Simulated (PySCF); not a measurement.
Gas-phase reaction: Al(CH3)2Cl + C4H6 (butadiene) ⇌ Al + Cl + 6 CH2

Energies from PySCF, thermal terms from the rigid-rotor harmonic-oscillator model, ideal gas at 1 bar. † marks an energy on the PBE0/def2-TZVP geometry and frequencies; other levels use their own. MP2 and CCSD(T) freeze the core. 6-31G* has spherical d functions here. Open shells (unrestricted): Al (multiplicity 2), Cl (multiplicity 2), CH2 (multiplicity 3); the rest are closed-shell singlets. Spin-orbit splitting is ignored; it lowers the true energy and changes the entropy of Al, Cl. B3LYP is the form with VWN-RPA correlation. Al(CH3)2Cl: computed as isolated molecules; such fragments, hydroxides, amides, oligomers or adducts are transient or little studied in the gas. MP2 isn't extrapolated to the basis-set limit. CCSD(T) isn't extrapolated to the basis-set limit.

| level | ΔH°(298 K), kJ |
|---|---|
| B3LYP/6-31G* | 2874 |
| CCSD(T)/def2-SVP† | 2775 |
| CCSD(T)/def2-TZVPP† | 2859 |
| MP2/def2-SVP† | 2843 |
| MP2/def2-TZVPP† | [?] |
| PBE/def2-SVP | [?] |
| PBE0/def2-QZVP† | [?] |
| PBE0/def2-SVP† | 2901 |
| r2SCAN/def2-TZVP† | [?] |
| LDA/def2-TZVP† | 3379 |

Question: Fill in the missing entries.

Answer: 
- MP2/def2-TZVPP†, ΔH°(298 K), kJ: 2956
- PBE/def2-SVP, ΔH°(298 K), kJ: 2986
- PBE0/def2-QZVP†, ΔH°(298 K), kJ: 2878
- r2SCAN/def2-TZVP†, ΔH°(298 K), kJ: 2814
